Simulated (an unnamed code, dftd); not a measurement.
Reaction: C3H5N (SMILES C#CCN) → C2H (SMILES C#[C], doublet) + CH4N (SMILES [CH2]N, doublet) (the C-C bond breaks)
Each species at its own B3LYP-D3(BJ)/def2-TZVP minimum (unnamed code), one conformer.

Wanted: bond dissociation energy (electronic), in kJ/mol. Radicals and triplets start from unrestricted determinants; spin-orbit coupling is neglected. Cores are frozen in correlated methods. Rows without X2C or -DK are non-relativistic. CBS(X,Y): correlation extrapolated as X^-3, Hartree-Fock from the larger set. A bracket is a step between two methods taken in the basis named. Functionals run without relativity, which enters their misses. Double hybrids freeze cores in their MP2 part. '+ core + X2C': CCSD(T) terms for core correlation (cc-pwCVTZ) and scalar relativity (cc-pVTZ-DK). The UHF reference of C2H ([C]#C, doublet) is spin-contaminated (<S^2> up to 0.36 over the pure value in the sets run).

```
level                                                                            program  bond dissociation energy (kJ/mol)  difference against the last row
------------------------------------------------------------------------  --------------  ---------------------------------  -------------------------------
HF/cc-pVDZ                                                                       unnamed                              378.5                           -132.8
HF/cc-pVTZ                                                                       unnamed                              375.3                           -136.0
r2SCAN-D3(BJ)/def2-TZVPD                                                 unnamed + dftd3                              486.9                            -24.4
r2SCAN/def2-TZVPD                                                                unnamed                              485.1                            -26.2
PBE0/def2-TZVPD                                                                  unnamed                              505.1                             -6.2
B2GP-PLYP-D4/def2-TZVPD                                                  unnamed + dftd4                              514.4                              3.1
MP2/cc-pVTZ                                                                      unnamed                              579.6                             68.3
CCSDT(Q)/cc-pVDZ                                                                 unnamed                              492.0                            -19.3
CCSD(T)/CBS(cc-pVTZ,cc-pVQZ) + [CCSDT(Q) - CCSD(T)]/cc-pVDZ + core + X2C         unnamed                              511.3                              0.0
```
